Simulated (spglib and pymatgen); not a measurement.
**NiTe: a form to analyse**

```
NiTe
1.0
    1.93017     1.11438     6.68615
   -1.93017     1.11438     6.68615
    0.00000    -2.22876     6.68615
Ni Te
2 2
Direct
  0.13128   0.13128   0.13128
  0.86872   0.86872   0.86872
  0.25603   0.25603   0.25603
  0.74397   0.74397   0.74397
```

Task: Determine the space group and list the independent atoms.

Result: Trigonal, point group -3m, Pearson symbol hR4; the primitive cell holds 4 atoms. Sites, in one of the equivalent choices of origin:

Space group R-3m, hexagonal axes (No. 166); a = b = 3.860 Å, c = 20.058 Å, α = β = 90.00°, γ = 120.00°

| atom | site | symmetry | x | y | z |
|---|---|---|---|---|---|
| Ni | 6c | 3m | 0.0000 | 0.0000 | 0.1313 |
| Te | 6c | 3m | 0.0000 | 0.0000 | 0.2560 |

Coordinates from mp-10264 of the Materials Project (computed, not measured). Analysis: spglib and pymatgen, 0.01 Å.
